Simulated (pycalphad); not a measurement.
Computed with pycalphad from the COST 507 light-alloy database (1999), at 1 atm. The database dates from 1999; later assessments differ in places, in temperatures and in the compounds included. Amounts are mole fractions of atoms. Diffusion is slow at the low end, where real alloys seldom reach equilibrium.

### Question
Give the equilibrium state of W-45.2Al (at.%) at 452 °C.

### Answer
AL4W, fraction 0.538, with 80.0 Al at.%; BCC_A2, fraction 0.462, with 4.7 Al at.%.

### Question
Give the equilibrium state of W-45.2Al (at.%) at 1802 °C.

### Answer
LIQUID, fraction 0.561, with 74.0 Al at.%; BCC_A2, fraction 0.439, with 8.4 Al at.%.

Database names, with the compositions (at.%) that they take in these runs: AL4W: Al 80 W 20. BCC_A2 is bcc.
